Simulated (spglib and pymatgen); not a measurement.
## Ca$_{6}$MnN$_{5}$: one structure

A powder of Ca$_{6}$MnN$_{5}$ is hexagonal.

Simulated powder pattern, Fe Kα, λ = 1.93735 Å (kinematic, ideal powder, no thermal factors, no anomalous dispersion; the 18 strongest lines at most, above 1 %, up to 2θ = 90°):

| 2θ (°) | I/Imax (%) |
|---|---|
| 18.13 | 16 |
| 27.70 | 88 |
| 36.74 | 16 |
| 37.56 | 49 |
| 42.26 | 51 |
| 42.57 | 39 |
| 46.10 | 100 |
| 52.67 | 65 |
| 57.22 | 13 |
| 57.81 | 25 |
| 60.29 | 11 |
| 60.35 | 24 |
| 64.31 | 10 |
| 65.46 | 36 |
| 78.14 | 13 |
| 78.65 | 11 |
| 81.78 | 16 |
| 87.50 | 15 |

Task: Index the lines and give the lattice centring and cell parameters.

Result: Centring P, a = 6.2058 Å, b = 6.2058 Å, c = 12.2952 Å, α = 90.00°, β = 90.00°, γ = 120.00°. Lines: 18.13° (0002), 27.70° (1 0 -1 2), 36.74° (0004), 37.56° (1 1 -2 1), 42.26° (2 0 -2 0), 42.57° (1 0 -1 4), 46.10° (1 1 -2 3), 52.67° (1 1 -2 4), 57.22° (2 0 -2 4), 57.81° (2 1 -3 1), 60.29° (2 1 -3 2), 60.35° (1 1 -2 5), 64.31° (2 1 -3 3), 65.46° (3 0 -3 0), 78.14° (0008), 78.65° (1 1 -2 7), 81.78° (3 1 -4 1), 87.50° (3 1 -4 3). The structure behind the pattern has space group P6₃/mcm (No. 193); the lines alone need not fix it.

Structure: Materials Project mp-17577, relaxed with DFT. Worked out with spglib and pymatgen to 0.01 Å.
